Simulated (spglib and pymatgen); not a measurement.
Space group I4/mcm (No. 140); a = 9.101 Å, b = 9.101 Å, c = 6.856 Å, α = 90.00°, β = 90.00°, γ = 90.00°

```tsv
atom	site	symmetry	x	y	z
Sr	4a	422	0.0000	0.0000	0.2500
Cu	8h	m.2m	0.3829	0.1171	0.0000
B	8h	m.2m	0.2017	0.2983	0.0000
O	16k	m..	0.1691	0.1491	0.0000
O	8h	m.2m	0.0952	0.4048	0.0000
```

Problem. Generate every atomic position in the conventional cell.

Solution. 44 atoms, in fractional coordinates:

| atom | x | y | z |
|---|---|---|---|
| Sr | 0.0000 | 0.0000 | 0.2500 |
| Sr | 0.0000 | 0.0000 | 0.7500 |
| Sr | 0.5000 | 0.5000 | 0.2500 |
| Sr | 0.5000 | 0.5000 | 0.7500 |
| Cu | 0.1171 | 0.3829 | 0.5000 |
| Cu | 0.1171 | 0.6171 | 0.0000 |
| Cu | 0.3829 | 0.1171 | 0.0000 |
| Cu | 0.3829 | 0.8829 | 0.5000 |
| Cu | 0.6171 | 0.1171 | 0.5000 |
| Cu | 0.6171 | 0.8829 | 0.0000 |
| Cu | 0.8829 | 0.3829 | 0.0000 |
| Cu | 0.8829 | 0.6171 | 0.5000 |
| B | 0.2017 | 0.2983 | 0.0000 |
| B | 0.2017 | 0.7017 | 0.5000 |
| B | 0.2983 | 0.2017 | 0.5000 |
| B | 0.2983 | 0.7983 | 0.0000 |
| B | 0.7017 | 0.2017 | 0.0000 |
| B | 0.7017 | 0.7983 | 0.5000 |
| B | 0.7983 | 0.2983 | 0.5000 |
| B | 0.7983 | 0.7017 | 0.0000 |
| O | 0.1491 | 0.1691 | 0.5000 |
| O | 0.1491 | 0.8309 | 0.0000 |
| O | 0.1691 | 0.1491 | 0.0000 |
| O | 0.1691 | 0.8509 | 0.5000 |
| O | 0.3309 | 0.3509 | 0.5000 |
| O | 0.3309 | 0.6491 | 0.0000 |
| O | 0.3509 | 0.3309 | 0.0000 |
| O | 0.3509 | 0.6691 | 0.5000 |
| O | 0.6491 | 0.3309 | 0.5000 |
| O | 0.6491 | 0.6691 | 0.0000 |
| O | 0.6691 | 0.3509 | 0.0000 |
| O | 0.6691 | 0.6491 | 0.5000 |
| O | 0.8309 | 0.1491 | 0.5000 |
| O | 0.8309 | 0.8509 | 0.0000 |
| O | 0.8509 | 0.1691 | 0.0000 |
| O | 0.8509 | 0.8309 | 0.5000 |
| O | 0.0952 | 0.4048 | 0.0000 |
| O | 0.0952 | 0.5952 | 0.5000 |
| O | 0.4048 | 0.0952 | 0.5000 |
| O | 0.4048 | 0.9048 | 0.0000 |
| O | 0.5952 | 0.0952 | 0.0000 |
| O | 0.5952 | 0.9048 | 0.5000 |
| O | 0.9048 | 0.4048 | 0.5000 |
| O | 0.9048 | 0.5952 | 0.0000 |

The structure is the DFT-relaxed one (GGA, GGA+U or r2SCAN) of Materials Project entry mp-558472. Analysis: spglib and pymatgen, 0.01 Å.
